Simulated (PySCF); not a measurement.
Gas-phase reaction: 3 HCN + NH3 ⇌ 2 N2 + C3H6 (propylene)

Method: PySCF energies plus ideal-gas RRHO corrections (1 bar). 'Table' is the NASA 1993 thermochemical table (part measured, part estimated). † marks an energy on the PBE0/def2-TZVP geometry and frequencies. All species are closed-shell singlets.

PBE0/def2-QZVP† gives ΔH°(298 K) = -344.9 kJ.

Task: What does HF/def2-TZVP† give, and where does the table lie?

Result: HF/def2-TZVP†: -360.9 kJ. Table: -339.4 kJ.
